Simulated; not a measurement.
CAlFN, SMILES `[C-]#[N+][Al-][F]` (lower singlet) (charge -1, multiplicity 1). This singlet lies 1.79 eV below the relaxed triplet at the level frozen-core CCSD(T)/aug-cc-pVTZ // PBE0-D3(BJ)/def2-TZVPD.

Cartesian coordinates (Å):
```xyz
4

C     -1.9487    -0.2645     0.2828
N     -0.8294    -0.0047     0.0673
Al     0.8997     0.7933    -0.4422
F      1.8785    -0.5241     0.0573
```
Charge -1, spin multiplicity 1.

The restricted HF start is unstable towards unrestricted orbitals.

**Question.** Give the natural occupations of the active orbitals, the CASSCF energy and the corrected energy for frozen-core fic-MRCISD+Q@CASSCF(2e,2o)/aug-cc-pVTZ // PBE0-D3(BJ)/def2-TZVPD.

**Answer.** 
```json
{
  "natural_occupations": "1.95, 0.05",
  "CASSCF energy": "-433.8957 Ha",
  "corrected_energy": "-434.5476 Ha",
  "weight_of_the_reference": "0.875"
}
```
